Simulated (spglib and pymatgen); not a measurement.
Pr: one structure

```cif
data_Pr9
_chemical_formula_sum 'Pr9'
_space_group_name_H-M_alt 'R-3m :H'
_space_group_IT_number 166
_space_group_name_Hall '-R 3 2"'
_cell_length_a 3.75975
_cell_length_b 3.75975
_cell_length_c 26.99025
_cell_angle_alpha 90.000
_cell_angle_beta 90.000
_cell_angle_gamma 120.000
loop_
_atom_site_label
_atom_site_type_symbol
_atom_site_symmetry_multiplicity
_atom_site_Wyckoff_symbol
_atom_site_fract_x
_atom_site_fract_y
_atom_site_fract_z
_atom_site_occupancy
Pr1 Pr 3 a 0.00000 0.00000 0.00000 1
Pr2 Pr 6 c 0.00000 0.00000 0.22276 1
```

List the strongest reflections for neutron radiation (λ = 1.5401 Å).

Simulated powder pattern, neutron, λ = 1.5401 Å (kinematic, ideal powder, no thermal factors, coherent scattering alone; the 30 strongest lines at most, above 1 %, up to 2θ = 90°):

```json
[
 {"2θ (°)": "27.56", "d (Å)": "3.233", "I/Imax (%)": "33", "hkl": "(1 0 -1 1)"},
 {"2θ (°)": "28.16", "d (Å)": "3.165", "I/Imax (%)": "14", "hkl": "(0 1 -1 2)"},
 {"2θ (°)": "29.76", "d (Å)": "2.999", "I/Imax (%)": "48", "hkl": "(0009)"},
 {"2θ (°)": "30.45", "d (Å)": "2.932", "I/Imax (%)": "100", "hkl": "(1 0 -1 4)"},
 {"2θ (°)": "32.07", "d (Å)": "2.788", "I/Imax (%)": "88", "hkl": "(0 1 -1 5)"},
 {"2θ (°)": "36.06", "d (Å)": "2.488", "I/Imax (%)": "8.4", "hkl": "(1 0 -1 7)"},
 {"2θ (°)": "38.38", "d (Å)": "2.343", "I/Imax (%)": "20", "hkl": "(0 1 -1 8)"},
 {"2θ (°)": "43.50", "d (Å)": "2.078", "I/Imax (%)": "13", "hkl": "(1 0 -1 10)"},
 {"2θ (°)": "48.36", "d (Å)": "1.880", "I/Imax (%)": "60", "hkl": "(1 1 -2 0)"},
 {"2θ (°)": "52.19", "d (Å)": "1.751", "I/Imax (%)": "39", "hkl": "(1 0 -1 13)"},
 {"2θ (°)": "55.32", "d (Å)": "1.659", "I/Imax (%)": "33", "hkl": "(0 1 -1 14)"},
 {"2θ (°)": "56.57", "d (Å)": "1.625", "I/Imax (%)": "9.3", "hkl": "(0 2 -2 1)"},
 {"2θ (°)": "57.82", "d (Å)": "1.593", "I/Imax (%)": "90", "hkl": "(1 1 -2 9)"},
 {"2θ (°)": "58.23", "d (Å)": "1.583", "I/Imax (%)": "32", "hkl": "(0 2 -2 4)"},
 {"2θ (°)": "59.21", "d (Å)": "1.559", "I/Imax (%)": "30", "hkl": "(2 0 -2 5)"},
 {"2θ (°)": "61.80", "d (Å)": "1.499", "I/Imax (%)": "14", "hkl": "(0 0 0 18)"},
 {"2θ (°)": "63.36", "d (Å)": "1.466", "I/Imax (%)": "8.6", "hkl": "(2 0 -2 8)"},
 {"2θ (°)": "65.31", "d (Å)": "1.427", "I/Imax (%)": "8.9", "hkl": "(0 1 -1 17)"},
 {"2θ (°)": "67.06", "d (Å)": "1.394", "I/Imax (%)": "6.6", "hkl": "(0 2 -2 10)"},
 {"2θ (°)": "73.89", "d (Å)": "1.281", "I/Imax (%)": "24", "hkl": "(0 2 -2 13)"},
 {"2θ (°)": "76.50", "d (Å)": "1.244", "I/Imax (%)": "21", "hkl": "(2 0 -2 14)"},
 {"2θ (°)": "77.57", "d (Å)": "1.229", "I/Imax (%)": "12", "hkl": "(2 1 -3 1)"},
 {"2θ (°)": "78.99", "d (Å)": "1.211", "I/Imax (%)": "43", "hkl": "(2 1 -3 4)"},
 {"2θ (°)": "79.85", "d (Å)": "1.200", "I/Imax (%)": "41", "hkl": "(1 2 -3 5)"},
 {"2θ (°)": "82.13", "d (Å)": "1.172", "I/Imax (%)": "56", "hkl": "(1 1 -2 18)"},
 {"2θ (°)": "83.53", "d (Å)": "1.156", "I/Imax (%)": "12", "hkl": "(1 2 -3 8)"},
 {"2θ (°)": "84.25", "d (Å)": "1.148", "I/Imax (%)": "21", "hkl": "(1 0 -1 22)"},
 {"2θ (°)": "85.29", "d (Å)": "1.137", "I/Imax (%)": "6.5", "hkl": "(2 0 -2 17)"},
 {"2θ (°)": "86.90", "d (Å)": "1.120", "I/Imax (%)": "9.8", "hkl": "(2 1 -3 10)"},
 {"2θ (°)": "88.46", "d (Å)": "1.104", "I/Imax (%)": "17", "hkl": "(0 1 -1 23)"}
]
```

Coordinates from mp-981544 of the Materials Project (computed, not measured). By spglib and pymatgen, symprec 0.01 Å.
